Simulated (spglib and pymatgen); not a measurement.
The cell below is in an arbitrary setting: basis, origin, orientation and order of atoms are not standard.

```
InSe
1.0
   -4.03205    -9.61186    -5.20982
    0.95197    -9.16232    -6.04215
    7.38224     4.17190     3.47592
In Se
2 2
Direct
  0.08750   0.85124   0.76352
  0.77022   0.94492   0.76352
  0.93689   0.22912   0.76352
  0.92083   0.56704   0.76352
```

### Question
Find the space group, the conventional cell and the occupied Wyckoff positions.

### Answer
Monoclinic, point group 2/m, Pearson symbol mS8; the primitive cell holds 4 atoms. Sites, in one of the equivalent choices of origin:

Space group C2/m (No. 12); a = 11.653 Å, b = 4.109 Å, c = 5.073 Å, α = γ = 90.00°, β = 109.86°

```
atom  site  symmetry       x       y       z
----  ----  --------  ------  ------  ------
In      4i         m  0.3882  0.5000  0.0468
Se      4i         m  0.3391  0.0000  0.3310
```

The structure is the DFT-relaxed one (GGA, GGA+U or r2SCAN) of Materials Project entry mp-21405. Analysis: spglib and pymatgen, 0.01 Å.
